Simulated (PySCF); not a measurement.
Computed shifts of a molecule C3H10N2Si, PBE0/pcSseg-1 (PySCF), GIAO, gas phase, atoms alike by connectivity averaged where their shifts nearly agree, in ppm (number of nuclei): ¹⁵N: 377.0 (1), 31.5 (1). ¹³C: 174.3 (1), 54.7 (1), 50.8 (1). ²⁹Si: -62.2 (1). ¹H: 8.04 (1), 4.12 (3), 4.04 (1), 3.83 (1), 3.58 (1), 3.39 (1), 0.84 (1), 0.41 (1). References: ¹⁵N against NH3 (σ = 267.4 ppm); ¹³C against TMS (σ = 186.3 ppm); ²⁹Si against TMS (σ = 352.7 ppm); ¹H against TMS (σ = 31.56 ppm), references at their B3LYP-D3(BJ)/def2-TZVP geometries, non-relativistic. The structure is a stationary point at B3LYP-D3(BJ)/def2-SVP. One conformer was computed; it need not be the lowest.

Problem. Identify the compound among the candidates.
(A) C=C[C@H](N)[SiH2]N
(B) NC/C=N/C[SiH3]
(C) CC/N=C/[SiH2]N
(D) CNC/C=N\[SiH3]

Solution. B, NC/C=N/C[SiH3]
